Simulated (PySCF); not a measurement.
Gas-phase reaction: 3 BH2Cl ⇌ 2 B + BH3 + 3 HCl

Energies from PySCF, thermal terms from the rigid-rotor harmonic-oscillator model, ideal gas at 1 bar. † marks an energy on the PBE0/def2-TZVP geometry and frequencies. Open shells (unrestricted): B (multiplicity 2); the rest are closed-shell singlets. Spin-orbit splitting is ignored; it lowers the true energy and changes the entropy of B. BH2Cl: computed as isolated molecules; such fragments, hydroxides, amides, oligomers or adducts are transient or little studied in the gas.

PBE0/def2-QZVP† gives ΔH°(298 K) = 1247 kJ.

What do M06-2X/def2-TZVP†, PBE0/def2-SVP†, r2SCAN/def2-TZVP† give?

M06-2X/def2-TZVP†: 1255 kJ; PBE0/def2-SVP†: 1302 kJ; r2SCAN/def2-TZVP†: 1263 kJ. For scale, ΔH°(298 K) is 1247 kJ at this level, 1239 kJ at ωB97M-V/def2-TZVP†, and runs from 1053 to 1750 kJ over the 20 levels computed.
